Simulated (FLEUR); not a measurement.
# ZnCu: which magnetic order is lowest, part 2 of 3

Wanted: the moments of ZnCu and the energy of each order that was tried.

FLEUR MaX-R8.1; PBE; all-electron FLAPW, Dirac cores, scalar-relativistic bands.

So far. Step 2 (Order 1, typed as ferro +): After 23 cycles the seed has died away: no moment is left.

### 3. Run 2 (antiferro q=(1/2,1/2,1/2) +-)

An opposed order shows whether neighbours prefer unlike signs.

This order needs a doubled cell of 4 atoms. The mesh is halved along the doubled vector, so that both cells sample the same points. The k list default-1 (kpts.xml, not shown) is a Γ-centred 5×10×10 mesh.

inp.xml reads:

```
<?xml version="1.0" encoding="UTF-8" standalone="no"?>
<fleurInput fleurInputVersion="0.39">
   <comment>
      ZnCu
   </comment>
   <calculationSetup>
      <cutoffs Kmax="3.6" Gmax="10.8" GmaxXC="10.8" numbands="0"/>
      <scfLoop itmax="90" minDistance="0.00002" maxIterBroyd="15" imix="Anderson" alpha="0.05" precondParam="0.0" spinf="2.0" sdNocoIR="T"/>
      <coreElectrons ctail="T" frcor="F" kcrel="0" coretail_lmax="0"/>
      <xcFunctional name="pbe" relativisticCorrections="F"/>
      <magnetism jspins="2"/>
      <soc l_soc="F" theta="0.0" phi="0.0" spav="F"/>
      <expertModes spex="0" secvar="F"/>
      <geometryOptimization l_f="F" forcealpha="1.0" forcemix="BFGS" epsdisp="0.00001" epsforce="0.00001"/>
      <ldaU l_linMix="F" mixParam="0.05" spinf="1.0"/>
   </calculationSetup>
   <cell>
      <bzIntegration valenceElectrons="46.0" mode="hist" fermiSmearingEnergy="0.00183747">
         <kPointListSelection listName="default-1"/>
         <xi:include xmlns:xi="http://www.w3.org/2001/XInclude" href="kpts.xml"> </xi:include>
      </bzIntegration>
      <xi:include xmlns:xi="http://www.w3.org/2001/XInclude" href="sym.xml"> </xi:include>
      <bulkLattice scale="1.0">
         <bravaisMatrix>
            <row-1>   11.1304868738939984     0.0000000000000000     0.0000000000000000</row-1>
            <row-2>    5.5652434369469992     5.5652434369469992     0.0000000000000000</row-2>
            <row-3>    5.5652434369469992     0.0000000000000000     5.5652434369469992</row-3>
         </bravaisMatrix>
      </bulkLattice>
   </cell>
   <atomSpecies>
      <species name="Zinc (Zn)" element="Zn" atomicNumber="30">
         <mtSphere radius="2.35" gridPoints="777" logIncrement="0.016"/>
         <atomicCutoffs lmax="8" lnonsphr="6"/>
         <electronConfig flipSpins="F">
            <coreConfig>(1s1/2) (2s1/2) (2p1/2) (2p3/2) (3s1/2) (3p1/2) (3p3/2)</coreConfig>
            <valenceConfig>(4s1/2) (3d3/2) (3d5/2)</valenceConfig>
         </electronConfig>
         <energyParameters s="4" p="4" d="3" f="4"/>
      </species>
      <species name="Copper (Cu.500" element="Cu" atomicNumber="29">
         <mtSphere radius="2.35" gridPoints="777" logIncrement="0.016"/>
         <atomicCutoffs lmax="8" lnonsphr="6"/>
         <electronConfig flipSpins="F">
            <coreConfig>(1s1/2) (2s1/2) (2p1/2) (2p3/2) (3s1/2) (3p1/2) (3p3/2)</coreConfig>
            <valenceConfig>(4s1/2) (3d3/2) (3d5/2)</valenceConfig>
            <stateOccupation state="(4s1/2)" spinUp="0.75" spinDown="0.25"/>
         </electronConfig>
         <energyParameters s="4" p="4" d="3" f="4"/>
      </species>
      <species name="Copper (Cu-.500" element="Cu" atomicNumber="29">
         <mtSphere radius="2.35" gridPoints="777" logIncrement="0.016"/>
         <atomicCutoffs lmax="8" lnonsphr="6"/>
         <electronConfig flipSpins="F">
            <coreConfig>(1s1/2) (2s1/2) (2p1/2) (2p3/2) (3s1/2) (3p1/2) (3p3/2)</coreConfig>
            <valenceConfig>(4s1/2) (3d3/2) (3d5/2)</valenceConfig>
            <stateOccupation state="(4s1/2)" spinUp="0.25" spinDown="0.75"/>
         </electronConfig>
         <energyParameters s="4" p="4" d="3" f="4"/>
      </species>
   </atomSpecies>
   <atomGroups>
      <atomGroup species="Zinc (Zn)">
         <relPos label="                   1">-1.000/4.000 1.000/2.000 1.000/2.000</relPos>
         <relPos label="                   2">1.000/4.000 1.000/2.000 1.000/2.000</relPos>
         <force calculate="T" relaxXYZ="TTT"/>
      </atomGroup>
      <atomGroup species="Copper (Cu.500">
         <relPos label="                   3">.0000000000 .0000000000 .0000000000</relPos>
         <force calculate="T" relaxXYZ="TTT"/>
      </atomGroup>
      <atomGroup species="Copper (Cu-.500">
         <relPos label="                   4">1.000/2.000 .0000000000 .0000000000</relPos>
         <force calculate="T" relaxXYZ="TTT"/>
      </atomGroup>
   </atomGroups>
   <output dos="F" band="F" slice="F">
      <bandDOS minEnergy="-.5*Htr" maxEnergy="0.5*Htr" sigma="0.015" storeEVData="T"/>
      <plotting iplot="0" polar="F">
         <plot TwoD="T" vec1="  1.0  0.0  0.0" vec2="  0.0  1.0  0.0" vec3="  0.0  0.0  1.0" zero="  0.0  0.0  0.0" file="plot"/>
      </plotting>
      <moessbauerParams electricFieldGradient="F" isomerShift="F" coreHyperfine="F" valenceHyperfine="F"/>
   </output>
</fleurInput>
```

crystal.txt reads:

```
ZnCu
&input film=F cartesian=F /
5.89000000000  0.00000000000  0.00000000000
2.94500000000  2.94500000000  0.00000000000
2.94500000000  0.00000000000  2.94500000000
1.8897261246
1.0 1.0 1.0

4
30 0.75000000000  0.50000000000  0.50000000000
30 0.25000000000  0.50000000000  0.50000000000
29 0.00000000000  0.00000000000  0.00000000000 : 0.500
29 0.50000000000  0.00000000000  0.00000000000 : -0.500

&kpt div1=5 div2=10 div3=10 gamma=T /
```

Command:

```bash
$ OMP_NUM_THREADS=1 inpgen -f crystal.txt > inpgen.log  # inp.xml is then edited as shown
$ OMP_NUM_THREADS=1 mpirun -n 4 fleur_MPI > fleur.log
```

What it wrote:

```text
[banner, memory and clock lines left out]
Welcome to FLEUR        (www.flapw.de)
      MaX-Release 8.1          (www.max-centre.eu)

 ========== k-point set info ==========
 Selected k-point list: default-1
 k-point list type: mesh
 0 x 0 x 0
 Number of k points: 64

 ------------Calculation Setup---------------------------
 Number of PE/node        :            4
 Number of OMP-threads    :            1
 k-points in parallel     :            4
 pe's per k-point         :            1
 No of k-point loops      :           16
 Eigenvalue solver        :       lapack
 Number of basis functions:          283
 Approximate size of matrices (H+S) per k-point:         0.001 GB
 Iteration:     1   Distance:      30.60133958 me/bohr^3
 Iteration:     2   Distance:      20.87681624 me/bohr^3
 Iteration:     3   Distance:       7.17509296 me/bohr^3
 Iteration:     4   Distance:       6.11732553 me/bohr^3
 Iteration:     5   Distance:       7.15946558 me/bohr^3
 Iteration:     6   Distance:       1.01542054 me/bohr^3
 Iteration:     7   Distance:       1.67982450 me/bohr^3
 Iteration:     8   Distance:       0.44725919 me/bohr^3
 Iteration:     9   Distance:       0.63397921 me/bohr^3
 Iteration:    10   Distance:       0.09868746 me/bohr^3
 Iteration:    11   Distance:       0.02520785 me/bohr^3
 Iteration:    12   Distance:       0.01207507 me/bohr^3
 Iteration:    13   Distance:       0.00260470 me/bohr^3
 Iteration:    14   Distance:       0.00426014 me/bohr^3
 Iteration:    15   Distance:       0.00048415 me/bohr^3
 Iteration:    16   Distance:       0.00034110 me/bohr^3
 Iteration:    17   Distance:       0.00007012 me/bohr^3
 Iteration:    18   Distance:       0.00003997 me/bohr^3
 Iteration:    19   Distance:       0.00002512 me/bohr^3
 Iteration:    20   Distance:       0.00000687 me/bohr^3

 ********************************************************************
 Run finished successfully
 Stop message:
   all done
 ********************************************************************

--- out.xml (last complete iteration) ---
<iteration numberForCurrentRun="   20" overallNumber="   20">
         [... left out ...]
         <bandgap value="0.0362331394" units="eV"/>
         <sumValenceSingleParticleEnergies value="4.6311962399" units="Htr"/>
         <FermiEnergy value="0.2977743742" units="Htr"/>
         <valenceDensity>
            <mtCharges spin="1">
               <mtCharge atomType="1" total="5.4657566" s="0.3016543" p="0.2747715" d="4.8773035" f="0.0092218"/>
               <mtCharge atomType="2" total="5.0877251" s="0.2339378" p="0.2138112" d="4.6308030" f="0.0069912"/>
               <mtCharge atomType="3" total="5.0877251" s="0.2339378" p="0.2138112" d="4.6308030" f="0.0069912"/>
            </mtCharges>
            <mtCharges spin="2">
               <mtCharge atomType="1" total="5.4657566" s="0.3016543" p="0.2747715" d="4.8773035" f="0.0092218"/>
               <mtCharge atomType="2" total="5.0877251" s="0.2339378" p="0.2138112" d="4.6308030" f="0.0069912"/>
               <mtCharge atomType="3" total="5.0877251" s="0.2339378" p="0.2138112" d="4.6308030" f="0.0069912"/>
            </mtCharges>
            <spinDependentCharge spin="1" total="23.0000000" interstitial="1.8930365" mtSpheres="21.1069635"/>
            <spinDependentCharge spin="2" total="23.0000000" interstitial="1.8930365" mtSpheres="21.1069635"/>
            <totalCharge value="46.0000000000"/>
         </valenceDensity>
         [... left out ...]
         <magneticMomentsInMTSpheres units="muBohr">
            <globalMagMoment atomType="1" vec="0.00000   0.00000   0.00000"/>
            <localMagMoment atomType="1" vec="0.00000   0.00000   0.00000"/>
            <globalMagMoment atomType="2" vec="0.00000   0.00000   0.00000"/>
            <localMagMoment atomType="2" vec="0.00000   0.00000   0.00000"/>
            <globalMagMoment atomType="3" vec="0.00000   0.00000   0.00000"/>
            <localMagMoment atomType="3" vec="0.00000   0.00000   0.00000"/>
         </magneticMomentsInMTSpheres>
         [... left out ...]
         <totalEnergy value="    -6902.3309328289" units="Htr">
            <sumOfEigenvalues value="    -3946.9978135016">
               <coreElectrons value="-3951.6290097415"/>
               <valenceElectrons value="4.6311962399"/>
            </sumOfEigenvalues>
            <densityCoulombPotentialIntegral value="-10610.8974249216"/>
            <densityEffectivePotentialIntegral value="-10973.0785199409"/>
            <chargeDenXCDenIntegral value="-278.6468027319"/>
            <FockExchangeEnergyValence value="0.0000000000"/>
            <FockExchangeEnergyCore value="0.0000000000"/>
         [... left out ...]
            <tkbTimesEntropy value="0.0003846947"/>
            <freeEnergy value="-6902.3313175236"/>
            <extrapolationTo0K value="-6902.3311251763"/>
         </totalEnergy>
         <densityConvergence units="me/bohr^3">
            <chargeDensity spin="1" distance="0.0000041950"/>
            <chargeDensity spin="2" distance="0.0000043284"/>
            <overallChargeDensity distance="0.0000050459"/>
            <spinDensity distance="0.0000068705"/>
         </densityConvergence>
      </iteration>
```

Elapsed: 32 s, on 4 MPI ranks of Intel Xeon Platinum 8488C (Sapphire Rapids), shared host; peak memory 0.27 GiB.

The spin moment in the muffin-tin sphere vanishes on all atoms.

Read from the output:

```
free energy                                                       : -187822.0035 eV
program's band gap on this mesh (in a metal only a level spacing) : 0.03623 eV
final state                                                       : non-magnetic
```

It ends in the same state without moments as the first start; the 0.0044 meV a seeded atom between them is numerical noise.

### 4. Run 3 (antiferro q=(0,0,1/2) +-)

Reversing part of the moments tests the sign of the couplings between them.

The cell is doubled to 4 atoms to hold this order. The mesh is halved along the doubled vector, so that both cells sample the same points. The k list default-1 (kpts.xml, not shown) is a Γ-centred 10×10×5 mesh.

inp.xml: that of step 3 with these lines changed.

```diff
@@ -24,5 +24,5 @@
          <bravaisMatrix>
-            <row-1>   11.1304868738939984     0.0000000000000000     0.0000000000000000</row-1>
-            <row-2>    5.5652434369469992     5.5652434369469992     0.0000000000000000</row-2>
-            <row-3>    5.5652434369469992     0.0000000000000000     5.5652434369469992</row-3>
+            <row-1>    5.5652434369469992     0.0000000000000000     0.0000000000000000</row-1>
+            <row-2>    0.0000000000000000     5.5652434369469992     0.0000000000000000</row-2>
+            <row-3>    0.0000000000000000     0.0000000000000000    11.1304868738939984</row-3>
          </bravaisMatrix>
@@ -63,4 +63,4 @@
       <atomGroup species="Zinc (Zn)">
-         <relPos label="                   1">-1.000/4.000 1.000/2.000 1.000/2.000</relPos>
-         <relPos label="                   2">1.000/4.000 1.000/2.000 1.000/2.000</relPos>
+         <relPos label="                   1">1.000/2.000 1.000/2.000 1.000/4.000</relPos>
+         <relPos label="                   2">1.000/2.000 1.000/2.000 -1.000/4.000</relPos>
          <force calculate="T" relaxXYZ="TTT"/>
@@ -72,3 +72,3 @@
       <atomGroup species="Copper (Cu-.500">
-         <relPos label="                   4">1.000/2.000 .0000000000 .0000000000</relPos>
+         <relPos label="                   4">.0000000000 .0000000000 1.000/2.000</relPos>
          <force calculate="T" relaxXYZ="TTT"/>
```

crystal.txt reads:

```
ZnCu
&input film=F cartesian=F /
2.94500000000  0.00000000000  0.00000000000
0.00000000000  2.94500000000  0.00000000000
0.00000000000  0.00000000000  5.89000000000
1.8897261246
1.0 1.0 1.0

4
30 0.50000000000  0.50000000000  0.25000000000
30 0.50000000000  0.50000000000  0.75000000000
29 0.00000000000  0.00000000000  0.00000000000 : 0.500
29 0.00000000000  0.00000000000  0.50000000000 : -0.500

&kpt div1=10 div2=10 div3=5 gamma=T /
```

What it wrote:

```text
[banner, memory and clock lines left out]
Welcome to FLEUR        (www.flapw.de)
      MaX-Release 8.1          (www.max-centre.eu)

 ========== k-point set info ==========
 Selected k-point list: default-1
 k-point list type: mesh
 0 x 0 x 0
 Number of k points: 64

 [... set-up left out ...]
 Iteration:     1   Distance:      30.55954045 me/bohr^3
 Iteration:     2   Distance:      20.85806387 me/bohr^3
 Iteration:     3   Distance:       7.16868612 me/bohr^3
 Iteration:     4   Distance:       6.11972492 me/bohr^3
 Iteration:     5   Distance:       7.23727083 me/bohr^3
[...]
<sumOfEigenvalues value="    -3946.9978713176">
               <coreElectrons value="-3951.6290445223"/>
               <valenceElectrons value="4.6311732047"/>
            </sumOfEigenvalues>
         [... left out ...]
            <freeEnergy value="-6902.3313178356"/>
            <extrapolationTo0K value="-6902.3311254873"/>
         </totalEnergy>
         <densityConvergence units="me/bohr^3">
            <chargeDensity spin="1" distance="0.0000048164"/>
            <chargeDensity spin="2" distance="0.0000047641"/>
            <overallChargeDensity distance="0.0000084633"/>
            <spinDensity distance="0.0000044902"/>
         </densityConvergence>
      </iteration>
```

Elapsed: 25 s, on 4 MPI ranks; peak memory 0.3 GiB.

The spin moment in the muffin-tin sphere vanishes on all atoms.

This step gave:

- free energy: -187822.0035 eV
- program's band gap on this mesh (in a metal only a level spacing): 0.03623 eV
- final state: non-magnetic

It ends in the same state without moments as the first start; the 1.2e-4 meV a seeded atom between them is numerical noise.

### 5. Order 4, typed as antiferro q=(0,1/2,1/2) +-

An opposed order shows whether neighbours prefer unlike signs.

This order needs a doubled cell of 4 atoms. The mesh is halved along the doubled vector, so that both cells sample the same points. The k list default-1 (kpts.xml, not shown) is a Γ-centred 10×5×10 mesh.

inp.xml: that of step 4 with these lines changed.

```diff
@@ -25,4 +25,4 @@
             <row-1>    5.5652434369469992     0.0000000000000000     0.0000000000000000</row-1>
-            <row-2>    0.0000000000000000     5.5652434369469992     0.0000000000000000</row-2>
-            <row-3>    0.0000000000000000     0.0000000000000000    11.1304868738939984</row-3>
+            <row-2>    0.0000000000000000    11.1304868738939984     0.0000000000000000</row-2>
+            <row-3>    0.0000000000000000     5.5652434369469992     5.5652434369469992</row-3>
          </bravaisMatrix>
@@ -63,4 +63,4 @@
       <atomGroup species="Zinc (Zn)">
-         <relPos label="                   1">1.000/2.000 1.000/2.000 1.000/4.000</relPos>
-         <relPos label="                   2">1.000/2.000 1.000/2.000 -1.000/4.000</relPos>
+         <relPos label="                   1">1.000/2.000 .0000000000 1.000/2.000</relPos>
+         <relPos label="                   2">1.000/2.000 1.000/2.000 1.000/2.000</relPos>
          <force calculate="T" relaxXYZ="TTT"/>
@@ -72,3 +72,3 @@
       <atomGroup species="Copper (Cu-.500">
-         <relPos label="                   4">.0000000000 .0000000000 1.000/2.000</relPos>
+         <relPos label="                   4">.0000000000 1.000/2.000 .0000000000</relPos>
          <force calculate="T" relaxXYZ="TTT"/>
```

crystal.txt reads:

```
ZnCu
&input film=F cartesian=F /
2.94500000000  0.00000000000  0.00000000000
0.00000000000  5.89000000000  0.00000000000
0.00000000000  2.94500000000  2.94500000000
1.8897261246
1.0 1.0 1.0

4
30 0.50000000000  0.00000000000  0.50000000000
30 0.50000000000  0.50000000000  0.50000000000
29 0.00000000000  0.00000000000  0.00000000000 : 0.500
29 0.00000000000  0.50000000000  0.00000000000 : -0.500

&kpt div1=10 div2=5 div3=10 gamma=T /
```

What it wrote:

```text
[banner, memory and clock lines left out]
Welcome to FLEUR        (www.flapw.de)
      MaX-Release 8.1          (www.max-centre.eu)

 ========== k-point set info ==========
 Selected k-point list: default-1
 k-point list type: mesh
 10 x 5 x 10
 Number of k points: 108

 [... set-up left out ...]
 Iteration:     1   Distance:      30.57725431 me/bohr^3
 Iteration:     2   Distance:      20.86669030 me/bohr^3
 Iteration:     3   Distance:       7.17136581 me/bohr^3
 Iteration:     4   Distance:       6.11667059 me/bohr^3
 Iteration:     5   Distance:       7.19308032 me/bohr^3
[...]
<sumOfEigenvalues value="    -3946.9978309423">
               <coreElectrons value="-3951.6290203012"/>
               <valenceElectrons value="4.6311893590"/>
            </sumOfEigenvalues>
         [... left out ...]
            <freeEnergy value="-6902.3313176016"/>
            <extrapolationTo0K value="-6902.3311252539"/>
         </totalEnergy>
         <densityConvergence units="me/bohr^3">
            <chargeDensity spin="1" distance="0.0000078226"/>
            <chargeDensity spin="2" distance="0.0000078241"/>
            <overallChargeDensity distance="0.0000082809"/>
            <spinDensity distance="0.0000132758"/>
         </densityConvergence>
      </iteration>
```

It took 41 s on 4 MPI ranks; peak memory 0.3 GiB.

Read from the output:

| Item | Value |
| --- | --- |
| free energy | -187822.0035 eV |
| program's band gap on this mesh (in a metal only a level spacing) | 0.03623 eV |
| final state | non-magnetic |

It ends in the same state without moments as the first start; the 0.0033 meV a seeded atom between them is numerical noise.

(Part 2 of 3 ends here.)

[Logs and program files are shortened in this print: banners, set-up blocks, solver, clock and traceback lines can be left out without a mark of their own.]

[Logs are printed without paths, hosts, clocks, repeated set-up lines and the standing remarks that a program may print on its own settings, such as how far it seeks lower states.]

[Hosts, paths, dates, database ids (printed as entryN), source tags and the programs' standing remarks are cut or masked in the printed files.]

[Where a cell is said to come from a database of computed structures, the database is the Materials Project.]
